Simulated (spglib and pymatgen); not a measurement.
Space group Pnma (No. 62); a = 6.9878 Å, b = 4.3441 Å, c = 7.0098 Å, α = β = γ = 90.00°

| atom | site | symmetry | x | y | z |
|---|---|---|---|---|---|
| Dy | 4c | .m. | 0.0171 | 0.7500 | 0.1864 |
| Si | 4c | .m. | 0.3058 | 0.2500 | 0.1069 |
| Ru | 4c | .m. | 0.1517 | 0.2500 | 0.4323 |

Task: How many optical modes are there at Γ, of which symmetry, and which show in IR and Raman spectra?

Result: Point group mmm, 12 atoms in the primitive cell, 36 modes. Γ = 6Ag + 3B1g + 6B2g + 3B3g + 3Au + 6B1u + 3B2u + 6B3u. Acoustic: B1u + B2u + B3u. IR active: 5B1u + 2B2u + 5B3u. Raman active: 6Ag + 3B1g + 6B2g + 3B3g. Silent: 3Au. (Labels as in phonopy's character tables, standard setting.)

Task: Which tensor components does the point group allow?

Result: 
```
Item                                                                                   Result
------------------------  -------------------------------------------------------------------
Point group                                                                               mmm
Centre of inversion                                                                       yes
Chiral (Sohncke) group                                                                     no
Spontaneous polarisation                                                            forbidden
Dielectric tensor                                       3 independent; non-zero ε11, ε22, ε33
Piezoelectric tensor                                                                 all zero
Elastic tensor            9 independent; non-zero C11, C12, C13, C22, C23, C33, C44, C55, C66
```

(Cartesian frame: a along x, b in the xy plane; Voigt indices.)

Coordinates from mp-19873 of the Materials Project (computed, not measured). Analysis: spglib and pymatgen, 0.01 Å.
